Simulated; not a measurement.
A run for the program: R-RI-MP2/cc-pV(Q+d)Z on C2H6AlF (SMILES C[CH2][AlH][F]). Files ending in .json are basis or fitting sets from the Basis Set Exchange.

Input for the program:
```yaml
crystal:
  periodic: [false, false, false]
  atoms:
    - {symbol: C, position_ang: [-1.22318154, -0.49582291, 0.23120988]}
    - {symbol: C, position_ang: [-0.21757498, 0.57084157, -0.23027861]}
    - {symbol: Al, position_ang: [1.66008580, 0.06590749, -0.06374875]}
    - {symbol: F, position_ang: [2.81761592, 1.15582014, -0.54224307]}
    - {symbol: H, position_ang: [-1.08383752, -0.75460069, 1.28335068]}
    - {symbol: H, position_ang: [-2.25589842, -0.15817712, 0.11519062]}
    - {symbol: H, position_ang: [-1.11993269, -1.42221612, -0.33845980]}
    - {symbol: H, position_ang: [-0.40388519, 0.84280213, -1.27582727]}
    - {symbol: H, position_ang: [-0.36843062, 1.50272879, 0.32714289]}
    - {symbol: H, position_ang: [2.19503926, -1.30728325, 0.49366343]}
basis:
  gaussian:
    orbitals: cc-pV_Q+d_Z.json
    fitting: {mean_field: def2-universal-JKFIT, correlation: cc-pVQZ-RIFIT.json}
magnetization: {spin_polarized: false}
correlation: {method: mp2, electrons: outside_noble_gas}
scf: {lower_state_search: off}
```

It printed:

```
WARN dft: RAYON_NUM_THREADS=1 ignored (pool sized by the plan → 1); use --threads N
Functional definition: HF
these checks for a lower state are left out or cut short: stability, starts, cluster_reference, orbital_swaps, neighbouring_geometries, increment
integrals: 0.59 GiB planned
463 factors; integrals over basis functions are off by at most 6.6e0 eV
mean field: 0.92 GiB planned
mean field evaluation 1: about -11445.4230 eV, gradient 4.3e1 eV
mean field evaluation 2: about -11448.3456 eV, gradient 2.5e1 eV
mean field evaluation 4: about -11449.3711 eV, gradient 1.1e0 eV
mean field -11449.37522515 eV, -420.7567788589 hartree, gradient 8.8e-7 eV, S^2 0.000000; 0 other end points of the search recorded, 0 dependent functions left out
8 core orbitals not correlated
884 factors; their error is unknown
reference -11449.37522515 eV, -420.7567788589 hartree; 12, 12 occupied and 389, 389 virtual orbitals, 884 factors
second order -20.17023684 eV of doubles, -0.00000000 eV of singles
Total energy: -11469.54546199 eV, -421.4980213909 hartree
Checks for a lower state left out: stability, starts, cluster_reference, orbital_swaps, neighbouring_geometries, increment
```

Self-consistency was reached.

Cost: very roughly 6 core-seconds.
